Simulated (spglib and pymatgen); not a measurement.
Space group P6/mmm (No. 191); a = b = 5.037 Å, c = 9.764 Å, α = β = 90.00°, γ = 120.00°

| atom | site | symmetry | x | y | z |
|---|---|---|---|---|---|
| Tb | 1a | 6/mmm | 0.0000 | 0.0000 | 0.0000 |
| Tb | 2e | 6mm | 0.0000 | 0.0000 | 0.3416 |
| Co | 2c | -6m2 | 0.3333 | 0.6667 | 0.0000 |
| Co | 3g | mmm | 0.5000 | 0.5000 | 0.5000 |
| Co | 6i | 2mm | 0.5000 | 0.5000 | 0.2014 |
| B | 4h | 3m. | 0.3333 | 0.6667 | 0.3491 |

In the conventional cell, repeated periodically, the Co atom at (0.5000, 0.5000, 0.5000) of the first cell is replaced by Sc; no atom relaxes.

### Question
What space group results, and how do the sites split?

### Answer
Orthorhombic, point group mmm (order 8, from 24), Pearson symbol oS36. Sites in one of the equivalent settings:

Space group Cmmm (No. 65); a = 5.037 Å, b = 8.724 Å, c = 9.764 Å, α = β = γ = 90.00°

```
atom  site  symmetry       x       y       z
----  ----  --------  ------  ------  ------
Tb      2a       mmm  0.0000  0.0000  0.0000
Tb      4k       mm2  0.0000  0.0000  0.3416
Co      4i       m2m  0.0000  0.3333  0.0000
Sc      2c       mmm  0.0000  0.5000  0.5000
Co      4f     ..2/m  0.2500  0.2500  0.5000
Co      4l       mm2  0.0000  0.5000  0.2014
Co      8m       ..2  0.2500  0.2500  0.2014
B       8n       m..  0.0000  0.3333  0.3491
```

The structure is the DFT-relaxed one (GGA, GGA+U or r2SCAN) of Materials Project entry mp-1188805. (spglib and pymatgen; tolerance 0.01 Å.)
